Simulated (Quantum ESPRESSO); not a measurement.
Output of a Quantum ESPRESSO run (abridged):

```
     G-vector sticks info
     --------------------
     sticks:   dense  smooth     PW     G-vecs:    dense   smooth      PW
     Sum        2933    1465    405               118721    41923    6187

     bravais-lattice index     =            0
     lattice parameter (alat)  =       9.5795  a.u.
     unit-cell volume          =     879.0891 (a.u.)^3
     number of atoms/cell      =            5
     number of atomic types    =            3
     number of electrons       =        49.00
     number of Kohn-Sham states=           30
     kinetic-energy cutoff     =      50.0000  Ry
     charge density cutoff     =     400.0000  Ry
     scf convergence threshold =      1.0E-09
     mixing beta               =       0.4000
     number of iterations used =            8  plain     mixing
     Exchange-correlation=  SLA  PZ   NOGX NOGC
                           (   1   1   0   0   0   0   0)

     crystal axes: (cart. coord. in units of alat)
               a(1) = (   1.000000   0.000000   0.000000 )
               a(2) = (   0.000000   1.000000   0.000000 )
               a(3) = (   0.000000   0.000000   1.000000 )

     reciprocal axes: (cart. coord. in units 2 pi/alat)
               b(1) = (  1.000000  0.000000  0.000000 )
               b(2) = (  0.000000  1.000000  0.000000 )
               b(3) = (  0.000000  0.000000  1.000000 )

     ./mn_lda_v1.5.uspp.F.UPF
     Pseudo is Ultrasoft + core correction, Zval = 15.0
     Using radial grid of  859 points,  6 beta functions with:
     Q(r) pseudized with  8 coefficients,  rinner =    0.950   0.950   0.950
                                                       0.950   0.950

     ./tl_lda_v1.2.uspp.F.UPF
     Pseudo is Ultrasoft + core correction, Zval = 13.0
     Using radial grid of  899 points,  6 beta functions with:
     Q(r) pseudized with  6 coefficients,  rinner =    1.100   1.100   1.100
   [... lines left out ...]
         5        Cl     tau(   5) = (   0.4765040   0.5029360  -0.0123020  )

   Crystallographic axes

     site n.     atom                  positions (cryst. coord.)
         1        Mn     tau(   1) = (  0.5001610  0.5079440  0.5070570  )
         2        Tl     tau(   2) = ( -0.0058770 -0.0083350 -0.0006000  )
         3        Cl     tau(   3) = (  0.0083180  0.5123900  0.5060010  )
         4        Cl     tau(   4) = (  0.5208940 -0.0149360  0.4998440  )
         5        Cl     tau(   5) = (  0.4765040  0.5029360 -0.0123020  )

     number of k points=    14  Fermi-Dirac smearing, width (Ry)=  0.0015
                       cart. coord. in units 2pi/alat
        k(    1) = (   0.0000000   0.0000000   0.0000000), wk =   0.0370370
        k(    2) = (   0.0000000   0.0000000   0.3333333), wk =   0.0740741
        k(    3) = (   0.0000000   0.3333333   0.3333333), wk =   0.0740741
   [... 11 lines left out ...]

     Dense  grid:   118721 G-vectors     FFT dimensions: (  64,  64,  64)

     Smooth grid:    41923 G-vectors     FFT dimensions: (  45,  45,  45)

     Initial potential from superposition of free atoms

     starting charge      48.4965, renormalised to      49.0000

     negative rho (up, down):  4.664E-02 4.680E-02
     Self-consistent Calculation

     iteration #  1     ecut=    50.00 Ry     beta= 0.40
     Davidson diagonalization with overlap

---- Real-time Memory Report at c_bands before calling an iterative solver
           427 MiB given to the printing process from OS
           153 MiB allocation reported by mallinfo(arena+hblkhd)
------------------
     ethr =  1.00E-02,  avg # of iterations =  2.0

     Threshold (ethr) on eigenvalues was too large:
     Diagonalizing with lowered threshold

     Davidson diagonalization with overlap

---- Real-time Memory Report at c_bands before calling an iterative solver
           511 MiB given to the printing process from OS
           187 MiB allocation reported by mallinfo(arena+hblkhd)
------------------
     ethr =  4.01E-04,  avg # of iterations =  2.6

     negative rho (up, down):  4.639E-02 4.634E-02

     total energy              =    -456.18050834 Ry
     estimated scf accuracy    <       0.20250072 Ry

     total magnetization       =     5.00 Bohr mag/cell
   [... lines left out ...]

     negative rho (up, down):  4.541E-02 4.492E-02

     total energy              =    -456.22197425 Ry
     estimated scf accuracy    <          1.3E-09 Ry

     total magnetization       =     5.00 Bohr mag/cell
     absolute magnetization    =     5.00 Bohr mag/cell

     iteration # 11     ecut=    50.00 Ry     beta= 0.40
     Davidson diagonalization with overlap

---- Real-time Memory Report at c_bands before calling an iterative solver
           555 MiB given to the printing process from OS
           222 MiB allocation reported by mallinfo(arena+hblkhd)
------------------
     ethr =  2.67E-12,  avg # of iterations =  5.3

     negative rho (up, down):  4.541E-02 4.492E-02

     Magnetic moment per site  (integrated on atomic sphere of radius R)
     atom   1 (R=0.197)  charge= 12.8884  magn=  4.2667
     atom   2 (R=0.283)  charge= 11.5458  magn=  0.0033
     atom   3 (R=0.197)  charge=  5.2588  magn=  0.0776
     atom   4 (R=0.197)  charge=  5.2614  magn=  0.0797
     atom   5 (R=0.197)  charge=  5.2602  magn=  0.0790
     End of self-consistent calculation

 ------ SPIN UP ------------

          k = 0.0000 0.0000 0.0000 (  5257 PWs)   bands (ev):

   -75.6420 -44.7417 -44.7391 -44.7350 -10.3250  -9.5533  -9.5218  -5.6528
    -5.6523  -5.6519  -5.6512  -5.6507   0.1435   0.3080   0.3169   0.3347
     2.2322   2.3195   2.3699   2.4699   2.5121   2.5515   2.6929   2.7789
     2.8680   2.9850   3.1029   6.9325   9.6094   9.6808

     occupation numbers
     1.0000   1.0000   1.0000   1.0000   1.0000   1.0000   1.0000   1.0000
     1.0000   1.0000   1.0000   1.0000   1.0000   1.0000   1.0000   1.0000
     1.0000   1.0000   1.0000   1.0000   1.0000   1.0000   1.0000   1.0000
     1.0000   1.0000   1.0000   0.0000   0.0000   0.0000

          k = 0.0000 0.0000 0.3333 (  5242 PWs)   bands (ev):

   -75.6420 -44.7417 -44.7391 -44.7350 -10.1580  -9.6657  -9.5257  -5.6655
    -5.6596  -5.6584  -5.6516  -5.6429  -0.4673   0.0806   0.5315   0.5504
     1.5976   1.6451   2.3888   2.4404   2.5162   2.6899   2.8308   2.9944
     3.2575   3.2886   3.7713   7.6675   8.6006   9.0206

     occupation numbers
     1.0000   1.0000   1.0000   1.0000   1.0000   1.0000   1.0000   1.0000
     1.0000   1.0000   1.0000   1.0000   1.0000   1.0000   1.0000   1.0000
     1.0000   1.0000   1.0000   1.0000   1.0000   1.0000   1.0000   1.0000
     1.0000   1.0000   1.0000   0.0000   0.0000   0.0000

   [... 12 blocks of this kind left out ...]

 ------ SPIN DOWN ----------

          k = 0.0000 0.0000 0.0000 (  5257 PWs)   bands (ev):

   -70.8261 -40.0765 -40.0722 -40.0705 -10.1810  -9.4209  -9.3918  -5.6514
    -5.6513  -5.6509  -5.6498  -5.6497   0.1672   0.5393   0.5477   0.5582
     2.5625   2.5977   2.6103   2.7283   2.7416   2.7919   6.1836   6.1937
     6.2131   6.6855   6.7048   8.0915   9.6314   9.7050

     occupation numbers
     1.0000   1.0000   1.0000   1.0000   1.0000   1.0000   1.0000   1.0000
     1.0000   1.0000   1.0000   1.0000   1.0000   1.0000   1.0000   1.0000
     1.0000   1.0000   1.0000   1.0000   1.0000   1.0000   0.0000   0.0000
     0.0000   0.0000   0.0000   0.0000   0.0000   0.0000

   [... lines left out ...]
     the Fermi energy is     5.5507 ev
!    total energy              =    -456.22197425 Ry
   [... lines left out ...]

     The total energy is F=E-TS. E is the sum of the following terms:
     one-electron contribution =    -221.74018454 Ry
     hartree contribution      =     131.62030737 Ry
     xc contribution           =    -116.27893982 Ry
     ewald contribution        =    -249.82315725 Ry

     total magnetization       =     5.00 Bohr mag/cell
     absolute magnetization    =     5.00 Bohr mag/cell

     convergence has been achieved in  11 iterations

     negative rho (up, down):  4.541E-02 4.492E-02

     Forces acting on atoms (cartesian axes, Ry/au):

     atom    1 type  1   force =     0.00105398   -0.00500495   -0.00358071
     atom    2 type  2   force =     0.00002768   -0.00170886   -0.00050084
     atom    3 type  3   force =    -0.00600496   -0.00456386   -0.00383854
     atom    4 type  3   force =    -0.00019501    0.01475251   -0.00291729
     atom    5 type  3   force =     0.00511831   -0.00347484    0.01083738

     Total force =     0.022264     Total SCF correction =     0.000039

     negative rho (up, down):  4.541E-02 4.492E-02
          total   stress  (Ry/bohr**3)                   (kbar)     P=      -42.63
  -0.00029771  -0.00000184   0.00000533          -43.80       -0.27        0.78
  -0.00000184  -0.00028394  -0.00000440           -0.27      -41.77       -0.65
   0.00000533  -0.00000440  -0.00028764            0.78       -0.65      -42.31

   JOB DONE.
```

Q: What input produced this log?

A: Other spellings and defaults could give the same log, and not every line can be read from it. The input that was run (DFT, LDA (PZ), plane waves, GBRV 1.5 ultrasoft (LDA) pseudopotentials):

```fortran
&control
   calculation = 'scf'
   prefix = 'scf'
   outdir = './work'
   pseudo_dir = './'
   verbosity = 'high'
   tprnfor = .true.
   tstress = .true.
/
&system
   ibrav = 0
   nat = 5
   ntyp = 3
   ecutwfc = 50
   ecutrho = 400
   occupations = 'smearing'
   smearing = 'fd'
   degauss = 0.00147
   nspin = 2
   starting_magnetization(1) = 0.267
/
&electrons
   conv_thr = 1.0d-9
   mixing_beta = 0.4
/
ATOMIC_SPECIES
Mn    54.9380  mn_lda_v1.5.uspp.F.UPF
Tl   204.3800  tl_lda_v1.2.uspp.F.UPF
Cl    35.4500  cl_lda_v1.4.uspp.F.UPF
ATOMIC_POSITIONS crystal
Mn    0.50016100    0.50794400    0.50705700
Tl   -0.00587700   -0.00833500   -0.00060000
Cl    0.00831800    0.51239000    0.50600100
Cl    0.52089400   -0.01493600    0.49984400
Cl    0.47650400    0.50293600   -0.01230200
K_POINTS automatic
3 3 3  0 0 0
CELL_PARAMETERS angstrom
   5.06927000     0.00000000     0.00000000
   0.00000000     5.06927000     0.00000000
   0.00000000     0.00000000     5.06927000
```

The starting cell comes from a database of computed structures (which also holds hypothetical and non-ambient phases and stackings), without a prior relaxation at this level. Its atoms were displaced at random from the sites of space group no. 221. With one magnetic atom in the cell only a parallel order is possible. With a pressure of about -4 GPa the cell is away from its equilibrium volume at this level.
